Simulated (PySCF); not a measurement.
Gas-phase reaction: CH2FCF3 + 6 CH3 → 4 F + 2 C4H10 (isobutane)

Method: PySCF energies (xtb for GFN2) plus ideal-gas RRHO corrections (1 bar). † marks an energy on the PBE0/def2-TZVP geometry and frequencies; other levels use their own. MP2 freezes the core. Open shells (unrestricted): CH3 (multiplicity 2), F (multiplicity 2); the rest are closed-shell singlets. GFN2 has no spin-polarisation term. Spin-orbit splitting is ignored; it lowers the true energy and changes the entropy of F. MP2 isn't extrapolated to the basis-set limit.

PBE0/def2-SVP† gives ΔH°(298 K) = 84 kJ.

### Question
What do MP2/def2-TZVPP†, GFN2-xTB, PBE0/def2-TZVP give?

### Answer
MP2/def2-TZVPP†: 98 kJ; GFN2-xTB: -448 kJ; PBE0/def2-TZVP: 99 kJ. For scale, ΔH°(298 K) is 84 kJ at this level, 79 kJ at ωB97M-V/def2-TZVP†, and runs from -448 to 227 kJ over the 18 levels computed.
